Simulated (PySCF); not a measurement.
Gas-phase reaction: 2 (CH₃)₃SiH + Si → 2 vinylsilane + (CH₃)₂SiH₂

Method: PySCF energies (xtb for GFN2) plus ideal-gas RRHO corrections (1 bar). † marks an energy on the PBE0/def2-TZVP geometry and frequencies; other levels use their own. Open shells (unrestricted): Si (multiplicity 3); the rest are closed-shell singlets. GFN2 has no spin-polarisation term. Spin-orbit splitting is ignored; it lowers the true energy and changes the entropy of Si.

```
level               ΔH°(298 K), kJ
------------------  --------------
BLYP/def2-TZVP†                ___
GFN2-xTB                      -271
HF/def2-TZVP†                  -15
PBE/def2-SVP                   -57
PBE/def2-TZVP†                 -53
PBE0/def2-TZVP                 -34
r2SCAN/def2-TZVP†              ___
LDA/def2-TZVP†                 ___
ωB97M-V/def2-TZVP†             -52
ωB97X-V/def2-TZVP†             ___
```

Some entries are withheld; supply them.


- BLYP/def2-TZVP†, ΔH°(298 K), kJ: -91
- r2SCAN/def2-TZVP†, ΔH°(298 K), kJ: -45
- LDA/def2-TZVP†, ΔH°(298 K), kJ: -53
- ωB97X-V/def2-TZVP†, ΔH°(298 K), kJ: -60
